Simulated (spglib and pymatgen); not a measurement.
**DyFeSi in P4/nmm**

Space group P4/nmm, origin choice 1 (No. 129); a = 4.0392 Å, b = 4.0392 Å, c = 6.3844 Å, α = 90.00°, β = 90.00°, γ = 90.00°

```csv
atom,site,symmetry,x,y,z
Dy,2c,4mm,0.0000,0.5000,0.3121
Fe,2a,-4m2,0.0000,0.0000,0.0000
Si,2c,4mm,0.5000,0.0000,0.1788
```

Question: Describe the stacking of atomic layers parallel to (101) and the surface mesh of an ideal cut.

Answer: Surface mesh 4.039 Å × 7.555 Å, angle 90.0°, area 30.52 Å². The stacking repeats (up to a lateral shift) every 3.413 Å. Layers (atoms within 0.1 Å grouped), per mesh:

```
layer  height (Å)  atoms  gap to next (Å)
-----  ----------  -----  ---------------
1            0.00     Fe             0.61
2            0.61     Si             0.49
3            1.10     Si             0.61
4            1.71     Fe             0.64
5            2.35     Dy             0.42
6            2.77     Dy             0.64
```

The structure is the DFT-relaxed one (GGA, GGA+U or r2SCAN) of Materials Project entry mp-22698. (spglib and pymatgen; tolerance 0.01 Å.)
